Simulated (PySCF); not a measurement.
Gas-phase reaction: 3 SbF₅ + 2 C₂F₅ → 3 SbF₃ + 4 CF₄

Method: PySCF energies plus ideal-gas RRHO corrections (1 bar). † marks an energy on the PBE0/def2-TZVP geometry and frequencies; other levels use their own. MP2 freezes the core. Open shells (unrestricted): C₂F₅ (multiplicity 2); the rest are closed-shell singlets. Sb: scalar-relativistic def2 core potential, no spin-orbit coupling. C₂F₅: computed as isolated molecules; such fragments, hydroxides, amides, oligomers or adducts are transient or little studied in the gas. MP2 isn't extrapolated to the basis-set limit.

```json
[
 {"level": "M06-2X/def2-TZVP†", "ΔH°(298 K), kJ": "…"},
 {"level": "MP2/def2-SVP†", "ΔH°(298 K), kJ": "-810"},
 {"level": "MP2/def2-TZVPP†", "ΔH°(298 K), kJ": "…"},
 {"level": "PBE/def2-SVP", "ΔH°(298 K), kJ": "…"},
 {"level": "PBE0/def2-TZVP", "ΔH°(298 K), kJ": "-715"},
 {"level": "ωB97X-V/def2-TZVP†", "ΔH°(298 K), kJ": "-675"}
]
```

**Question.** What belongs in the gaps?

**Answer.** 
- M06-2X/def2-TZVP†, ΔH°(298 K), kJ: -636
- MP2/def2-TZVPP†, ΔH°(298 K), kJ: -709
- PBE/def2-SVP, ΔH°(298 K), kJ: -868
